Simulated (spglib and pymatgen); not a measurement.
Simulated powder pattern, Co Kα, λ = 1.79026 Å (kinematic, ideal powder, no thermal factors, no anomalous dispersion; the 14 strongest lines at most, above 1 %, up to 2θ = 90°):

```tsv
2θ (°)	I/Imax (%)
16.99	33
27.01	100
27.03	64
32.66	68
34.36	50
34.38	23
36.51	62
36.56	27
42.45	58
44.68	22
44.70	28
51.02	17
55.69	16
57.17	19
```

**Question.** To which candidate does the pattern belong?
A) K2Pd(CN)4, P2₁/c (No. 14), a = 4.4427 Å, b = 7.8519 Å, c = 13.7415 Å, α = γ = 90.00°, β = 91.08°
B) K2Cu(CO3)2, Fdd2 (No. 43), a = 11.3453 Å, b = 17.7657 Å, c = 6.0722 Å, α = β = γ = 90.00°
C) K3Cu(CN)4, R3c, hexagonal axes (No. 161), a = b = 9.8993 Å, c = 17.1236 Å, α = β = 90.00°, γ = 120.00°

**Answer.** C, K3Cu(CN)4, R3c, hexagonal axes (No. 161), a = b = 9.8993 Å, c = 17.1236 Å, α = β = 90.00°, γ = 120.00°

Other candidates: K2Cu(CO3)2, DFT-relaxed, Materials Project mp-542332; K2Pd(CN)4, DFT-relaxed, Materials Project mp-11893.

The structure is the DFT-relaxed one (GGA, GGA+U or r2SCAN) of Materials Project entry mp-6610. Worked out with spglib and pymatgen to 0.01 Å.
